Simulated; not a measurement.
Planning a run of the program on LiGeN (P6_3mc). The input:

```yaml
crystal:
  lattice:
    - [3.0124085355, 0.0, 0.0]
    - [-1.5062042677, 2.6088223183, 0.0]
    - [0.0, 0.0, 9.419459]
  atoms:
    - { symbol: Li, position: [0.66666667, 0.33333333, 0.743392] }
    - { symbol: Li, position: [0.33333333, 0.66666667, 0.243392] }
    - { symbol: Ge, position: [0.0, 0.0, 0.498023] }
    - { symbol: Ge, position: [0.0, 0.0, 0.998023] }
    - { symbol: "N", position: [0.33333333, 0.66666667, 0.603223] }
    - { symbol: "N", position: [0.66666667, 0.33333333, 0.103223] }
kpoints:
  mp_grid: { grid: [18, 18, 6] }
hamiltonian:
  xc: pbe
  pseudopotentials: { kind: paw, paw: { folder: soft_1 } }
scf:
  occupations: { method: fixed }
gw:
  n_empty_bands: 50
  ecut_chi: 110
  qp_bands: [v1, c1]
  qp_kpoints: []
  bse:
    transition_bands: [v2, c2]
    qp_source: scissors
    spin: singlet
    broadening: 0.05
    e_max: 6
    de: 0.05
    n_excitons: 8
    scissors: 0.824
```

```sh
dft run input.yaml --threads 2 --pin off --max-ram 92160MiB --backend cuda --events-out ev --progress --plain --runs-dir out --devices 1 --max-vram 13GiB
```

How long will it take on 1 × NVIDIA H100 80GB HBM3 (shared by 6 runs) with 2 threads of AMD EPYC 7R13 (Zen 3), shared host, and how much memory?

It took 12 min; on shared hardware allow 5.9 min to 24 min. Peak host memory was 4.4 GiB. The sizes that set the cost: 1399 plane waves a state, 148 irreducible k points, 72 bands summed, 215 plane waves in the screening, 7790 rows in the electron-hole matrix and 8 SCF cycles.

The kernel grows as the square of the matrix size, and full diagonalisation as its cube.

[Paths, hosts, dates, memory and timing lines, banners, echoed tables and standing remarks are left out of the program output.]

[Logs are printed without paths, hosts, clocks, repeated set-up lines and the standing remarks that a program may print on its own settings, such as how far it seeks lower states.]

[Runs of the session that timed out or met a known fault of the program may be left out.]

[Cells called generated may have been cut or substituted from an entry of the Crystallography Open Database or the Materials Project.]

[Hosts, paths, dates, database ids (printed as entryN), source tags and the programs' standing remarks are cut or masked in the printed files.]
